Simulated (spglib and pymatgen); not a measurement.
Data:

```xyz
12
Lattice="6.2614 0.0000 0.0000 0.0000 6.2614 0.0000 0.0000 0.0000 6.2614" Properties=species:S:1:pos:R:3 pbc="T T T"
Sb     5.4928     2.3621     0.7687
Sb     3.8994     3.8994     3.8994
Sb     2.3621     0.7687     5.4928
Sb     0.7687     5.4928     2.3621
Rh     3.1624     0.0317     3.0990
Rh     6.2298     6.2298     6.2298
Rh     0.0317     3.0990     3.1624
Rh     3.0990     3.1624     0.0317
Se     0.7634     3.8941     5.4981
Se     2.3673     2.3673     2.3673
Se     3.8941     5.4981     0.7634
Se     5.4981     0.7634     3.8941
```

Problem. Reduce this cell to its standard setting and name the space group.

Solution. Cubic, point group 23, Pearson symbol cP12; the primitive cell holds 12 atoms. Sites, in one of the equivalent choices of origin:

Space group P2₁3 (No. 198); a = 6.261 Å, b = 6.261 Å, c = 6.261 Å, α = 90.00°, β = 90.00°, γ = 90.00°

```tsv
atom	site	symmetry	x	y	z
Sb	4a	.3.	0.6228	0.6228	0.6228
Rh	4a	.3.	0.9949	0.9949	0.9949
Se	4a	.3.	0.3781	0.3781	0.3781
```

The structure is the DFT-relaxed one (GGA, GGA+U or r2SCAN) of Materials Project entry mp-1102366. (spglib and pymatgen; tolerance 0.01 Å.)
